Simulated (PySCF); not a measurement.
Gas-phase reaction: Cu2 + HI ⇌ CuI + CuH

Method: PySCF energies (xtb for GFN2) plus ideal-gas RRHO corrections (1 bar). † marks an energy on the PBE0/def2-TZVP geometry and frequencies; other levels use their own. CCSD(T) freezes the core. All species are closed-shell singlets. I: scalar-relativistic def2 core potential, no spin-orbit coupling. Cu: all electrons, no relativistic terms. CCSD(T) isn't extrapolated to the basis-set limit; its ΔH°(298 K) is -40.5 kJ in def2-SVP and -41.9 kJ in def2-TZVPP. The harmonic model lacks anharmonicity and excited electronic states, which grow with temperature; levels with a mode under 35 cm⁻¹ are left out. Warning, large T1 diagnostic: Cu2, CuH, CuI (CCSD(T)/def2-SVP†).

| level | ΔE electronic, kJ | ΔH°(298 K), kJ | ΔS°(298 K), J/K | ΔG°(800 K), kJ |
|---|---|---|---|---|
| CCSD(T)/def2-SVP† | -38 | -40 | 4 | -44 |
| GFN2-xTB | -78 | -82 | 5 | -86 |
| M06-2X/def2-TZVP† | -31 | -34 | 4 | -37 |
| PBE/def2-TZVP† | -24 | -27 | 4 | -30 |
| PBE0/def2-TZVP | -35 | -38 | 4 | -41 |
ΔH° is lowest at GFN2-xTB and highest at PBE/def2-TZVP†. No reference value is set beside these.
